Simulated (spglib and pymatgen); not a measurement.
LaHg₃ in P6₃/mmc

Space group P6₃/mmc (No. 194); a = 6.9150 Å, b = 6.9150 Å, c = 5.0339 Å, α = 90.00°, β = 90.00°, γ = 120.00°

```
atom  site  symmetry       x       y       z
----  ----  --------  ------  ------  ------
La      2d      -6m2  0.6667  0.3333  0.2500
Hg      6h       mm2  0.1598  0.3197  0.2500
```

The cell is strained by -2 % along [001]; perpendicular directions and fractional coordinates are kept.

**Question.** Which space group has the crystal after this change?

**Answer.** Hexagonal, point group 6/mmm (order 24, from 24), Pearson symbol hP8. Sites in one of the equivalent settings:

Space group P6₃/mmc (No. 194); a = 6.915 Å, b = 6.915 Å, c = 4.933 Å, α = 90.00°, β = 90.00°, γ = 120.00°

```csv
atom,site,symmetry,x,y,z
La,2d,-6m2,0.6667,0.3333,0.2500
Hg,6h,mm2,0.1598,0.3197,0.2500
```

Coordinates from mp-862332 of the Materials Project (computed, not measured). (spglib and pymatgen; tolerance 0.01 Å.)
